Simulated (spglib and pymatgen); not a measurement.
# BaSr(SnO$_{3}$)$_{2}$ in P4/mmm

```cif
data_BaO6Sn2Sr
_chemical_formula_sum 'Ba1 Sr1 Sn2 O6'
_space_group_name_H-M_alt 'P4/mmm'
_space_group_IT_number 123
_space_group_name_Hall '-P 4 2'
_cell_length_a 4.14642
_cell_length_b 4.14642
_cell_length_c 8.29489
_cell_angle_alpha 90.000
_cell_angle_beta 90.000
_cell_angle_gamma 90.000
loop_
_atom_site_label
_atom_site_type_symbol
_atom_site_symmetry_multiplicity
_atom_site_Wyckoff_symbol
_atom_site_fract_x
_atom_site_fract_y
_atom_site_fract_z
_atom_site_occupancy
Ba1 Ba 1 c 0.50000 0.50000 0.00000 1
Sr1 Sr 1 d 0.50000 0.50000 0.50000 1
Sn1 Sn 2 g 0.00000 0.00000 0.25279 1
O1 O 1 a 0.00000 0.00000 0.00000 1
O2 O 1 b 0.00000 0.00000 0.50000 1
O3 O 4 i 0.00000 0.50000 0.25666 1
```

**Question.** Describe the stacking of atomic layers parallel to (101) and the surface mesh of an ideal cut.

**Answer.** Surface mesh 4.146 Å × 9.274 Å, angle 90.0°, area 38.45 Å². The stacking repeats (up to a lateral shift) every 3.709 Å. Layers (atoms within 0.1 Å grouped), per mesh:

```json
[
 {"layer": "1", "height (Å)": "0.02", "atoms": "O2 Sn", "formal charge": "0", "gap to next (Å)": "0.93"},
 {"layer": "2", "height (Å)": "0.95", "atoms": "Sr O", "formal charge": "0", "gap to next (Å)": "0.93"},
 {"layer": "3", "height (Å)": "1.88", "atoms": "O2 Sn", "formal charge": "0", "gap to next (Å)": "0.92"},
 {"layer": "4", "height (Å)": "2.81", "atoms": "Ba O", "formal charge": "0", "gap to next (Å)": "0.92"}
]
```

With formal charges Ba +2, Sr +2, Sn +4, O -2: every layer is neutral, Tasker type I (non-polar).

The structure is the DFT-relaxed one (GGA, GGA+U or r2SCAN) of Materials Project entry mp-1227742. Analysis: spglib and pymatgen, 0.01 Å.
